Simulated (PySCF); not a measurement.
C2HF4, charge +1, singlet, at a GFN2-xTB geometry (a state made from the parent by changing its charge). Base run: BLYP/STO-3G in PySCF.

Input for PySCF:
```python
from pyscf import gto, scf, dft

mol = gto.M(
    atom='''
F     1.21847854   -1.25912768    0.18892919
C     0.71699438   -0.14123909   -0.08720669
F     1.52571455    0.72625040   -0.50054188
C    -0.77317531    0.06414834   -0.15981613
F    -1.45496355   -0.71136926    0.66033986
F    -1.13970605    1.32584409   -0.04713228
H    -1.00862588   -0.27183330   -1.23221713
''',
    basis='sto-3g',
    charge=1,
    verbose=4,
)

mf = dft.RKS(mol)
mf.xc = 'blyp'
mf.kernel()
```

Variants of this job, named by their change:

```tsv
change	E (Eh)	HOMO (eV)	HOMO-LUMO gap (eV)	core-seconds (rough)
base	-468.97242	-10.81	1.55	4
functional = mn15	[?]	[?]	[?]	4
functional = camb3lyp	-468.92767	-14.32	6.86	6
functional = x3lyp	-468.93860	-12.72	3.89	4
functional = pbe0; dispersion = d3zero	[?]	[?]	[?]	4
functional = pw6b95	-469.65108	-13.32	4.49	5
functional = mn12l	-467.90351	-11.82	2.65	5
functional = b97m_v	-469.15894	-11.77	2.20	100
functional = tpssh	[?]	[?]	[?]	7
functional = lda,vwn	[?]	[?]	[?]	2
functional = hf	-467.23466	-18.48	13.78	0.5
functional = hse06	-468.76472	-12.57	3.43	9
functional = b3lyp	-469.08350	-12.64	3.69	3
```

Q: Fill in the missing entries.

A: 
- functional = mn15, E (Eh): -466.96414
- functional = mn15, HOMO (eV): -13.57
- functional = mn15, HOMO-LUMO gap (eV): 5.52
- functional = pbe0; dispersion = d3zero, E (Eh): -468.73429
- functional = pbe0; dispersion = d3zero, HOMO (eV): -12.98
- functional = pbe0; dispersion = d3zero, HOMO-LUMO gap (eV): 4.23
- functional = tpssh, E (Eh): -469.19063
- functional = tpssh, HOMO (eV): -11.90
- functional = tpssh, HOMO-LUMO gap (eV): 2.74
- functional = lda,vwn, E (Eh): -465.85548
- functional = lda,vwn, HOMO (eV): -10.82
- functional = lda,vwn, HOMO-LUMO gap (eV): 1.46

Total energies compare only within one method and basis.
